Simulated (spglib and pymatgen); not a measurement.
K$_{2}$LiPdF$_{6}$ structure problem

```cif
data_F24K8Li4Pd4
_chemical_formula_sum 'K8 Li4 Pd4 F24'
_space_group_name_H-M_alt 'Fm-3m'
_space_group_IT_number 225
_space_group_name_Hall '-F 4 2 3'
_cell_length_a 8.27115
_cell_length_b 8.27115
_cell_length_c 8.27115
_cell_angle_alpha 90.000
_cell_angle_beta 90.000
_cell_angle_gamma 90.000
loop_
_atom_site_label
_atom_site_type_symbol
_atom_site_symmetry_multiplicity
_atom_site_Wyckoff_symbol
_atom_site_fract_x
_atom_site_fract_y
_atom_site_fract_z
_atom_site_occupancy
K1 K 8 c 0.25000 0.25000 0.25000 1
Li1 Li 4 b 0.50000 0.50000 0.50000 1
Pd1 Pd 4 a 0.00000 0.00000 0.00000 1
F1 F 24 e 0.00000 0.00000 0.24911 1
```

### Question
Compute the powder pattern for Cu Kα1 radiation (λ = 1.54056 Å).

### Answer
Simulated powder pattern, Cu Kα1, λ = 1.54056 Å (kinematic, ideal powder, no thermal factors, no anomalous dispersion; the 30 strongest lines at most, above 1 %, up to 2θ = 90°):

| 2θ (°) | I/Imax (%) | hkl |
|---|---|---|
| 18.57 | 100 | (111) |
| 21.47 | 26 | (200) |
| 30.54 | 97 | (220) |
| 35.98 | 55 | (311) |
| 37.64 | 10 | (222) |
| 43.74 | 67 | (400) |
| 47.90 | 23 | (331) |
| 49.23 | 11 | (420) |
| 54.29 | 36 | (422) |
| 57.88 | 17 | (511)+(333) |
| 63.58 | 37 | (440) |
| 66.87 | 17 | (531) |
| 67.94 | 4.7 | (442)+(600) |
| 72.17 | 15 | (620) |
| 75.28 | 5.8 | (533) |
| 76.30 | 1.3 | (622) |
| 80.36 | 11 | (444) |
| 83.38 | 9.0 | (551)+(711) |
| 84.38 | 2.0 | (640) |
| 88.36 | 18 | (642) |

The structure is the DFT-relaxed one (GGA, GGA+U or r2SCAN) of Materials Project entry mp-1111924. By spglib and pymatgen, symprec 0.01 Å.
